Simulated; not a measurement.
ZnO: a form to analyse

An unreduced description of a crystal follows.

```
ZnO
1.0
    4.32996     4.32996     4.32996
    2.16498     2.16498     4.32996
    2.16498    -2.16498     0.00000
O Zn
2 2
Cartesian
  6.38877   6.20353   8.29954
  6.38877   4.03855   6.13456
  4.22379   4.03855   6.13456
  4.22379   1.87357   3.96958
```

Task: Determine the space group and list the independent atoms.

Result: Cubic, point group m-3m, Pearson symbol cF8, rock salt structure; the primitive cell holds 2 atoms. Sites, in one of the equivalent choices of origin:

Space group Fm-3m (No. 225); a = 4.330 Å, b = 4.330 Å, c = 4.330 Å, α = 90.00°, β = 90.00°, γ = 90.00°

```
atom  site  symmetry       x       y       z
----  ----  --------  ------  ------  ------
Zn      4a      m-3m  0.0000  0.0000  0.0000
O       4b      m-3m  0.5000  0.5000  0.5000
```

Cell and atoms are relaxed ones (PBE, not spin-polarised, no dispersion term). The cell is a decorated prototype, which may or may not be a known phase. Worked out with spglib and pymatgen to 0.01 Å.
